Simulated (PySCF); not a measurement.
Gas-phase reaction: 2 GeF₂ + 3 H₂ ⇌ Ge₂H₆ + 2 F₂

Computed with PySCF and rigid-rotor harmonic-oscillator thermochemistry at 1 bar. † marks an energy on the PBE0/def2-TZVP geometry and frequencies; other levels use their own. MP2 and CCSD(T) freeze the core. 6-31G* has spherical d functions here. All species are closed-shell singlets. Ge: all electrons, no relativistic terms. MP2 isn't extrapolated to the basis-set limit. CCSD(T) isn't extrapolated to the basis-set limit.

| level | ΔH°(298 K), kJ |
|---|---|
| CCSD(T)/def2-TZVPP† | 1157 |
| HF/6-31G* | … |
| HF/def2-TZVP† | 1263 |
| MP2/def2-SVP† | … |
| MP2/def2-TZVPP† | 1226 |
| PBE/def2-SVP | 1094 |
| PBE0/def2-QZVP† | … |
| PBE0/def2-SVP† | … |

Task: Fill in the missing entries.

Result: 
- HF/6-31G*, ΔH°(298 K), kJ: 1194
- MP2/def2-SVP†, ΔH°(298 K), kJ: 1174
- PBE0/def2-QZVP†, ΔH°(298 K), kJ: 1163
- PBE0/def2-SVP†, ΔH°(298 K), kJ: 1093
